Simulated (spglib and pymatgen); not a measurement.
# Ni₃Se₂ in R32

```cif
data_Ni9Se6
_chemical_formula_sum 'Ni9 Se6'
_space_group_name_H-M_alt 'R32 :H'
_space_group_IT_number 155
_space_group_name_Hall 'R 3 2"'
_cell_length_a 5.98495
_cell_length_b 5.98495
_cell_length_c 7.19581
_cell_angle_alpha 90.000
_cell_angle_beta 90.000
_cell_angle_gamma 120.000
loop_
_atom_site_label
_atom_site_type_symbol
_atom_site_symmetry_multiplicity
_atom_site_Wyckoff_symbol
_atom_site_fract_x
_atom_site_fract_y
_atom_site_fract_z
_atom_site_occupancy
Ni1 Ni 9 d 0.00000 0.24676 0.00000 1
Se1 Se 6 c 0.00000 0.00000 0.25788 1
```

Question: What layers does a cut along (100) meet, and what is the surface unit cell?

Answer: Surface mesh 5.985 Å × 7.196 Å, angle 90.0°, area 43.07 Å². The stacking repeats (up to a lateral shift) every 1.728 Å. Layers (atoms within 0.1 Å grouped), per mesh:

| layer | height (Å) | atoms | gap to next (Å) |
|---|---|---|---|
| 1 | 0.00 | Ni | 0.45 |
| 2 | 0.45 | Ni Se2 | 0.45 |
| 3 | 0.90 | Ni | 0.83 |

The structure is the DFT-relaxed one (GGA, GGA+U or r2SCAN) of Materials Project entry mp-2056. By spglib and pymatgen, symprec 0.01 Å.
